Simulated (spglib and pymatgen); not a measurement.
Ta$_{4}$Co$_{2}$N: one structure

A powder of Ta4Co2N is cubic.

Simulated powder pattern, Cu Kα, λ = 1.54184 Å (kinematic, ideal powder, no thermal factors, no anomalous dispersion; the 18 strongest lines at most, above 1 %, up to 2θ = 90°):

```tsv
2θ (°)	I/Imax (%)
26.65	7.8
33.72	48
38.04	49
40.45	100
44.22	35
49.77	4.5
52.38	11
56.74	6.1
61.47	5.7
65.99	16
68.74	44
70.36	16
70.90	4.0
74.62	4.9
82.90	20
85.45	5.8
86.98	5.5
87.48	5.4
```

### Question
Index the lines and give the lattice centring and cell parameters.

### Answer
Centring F, a = b = c = 11.5874 Å, α = β = γ = 90.00°. Lines: 26.65° (222), 33.72° (331), 38.04° (422), 40.45° (511)+(333), 44.22° (440), 49.77° (620), 52.38° (622), 56.74° (551)+(711), 61.47° (553)+(731), 65.99° (733), 68.74° (822)+(660), 70.36° (555)+(751), 70.90° (662), 74.62° (753)+(911), 82.90° (933)+(771), 85.45° (862)+(10 2 0), 86.98° (951)+(773), 87.48° (10 2 2)+(666). The structure behind the pattern has space group Fd-3m, origin choice 1 (No. 227); the lines alone need not fix it.

The structure is the DFT-relaxed one (GGA, GGA+U or r2SCAN) of Materials Project entry mp-1193305. (spglib and pymatgen; tolerance 0.01 Å.)
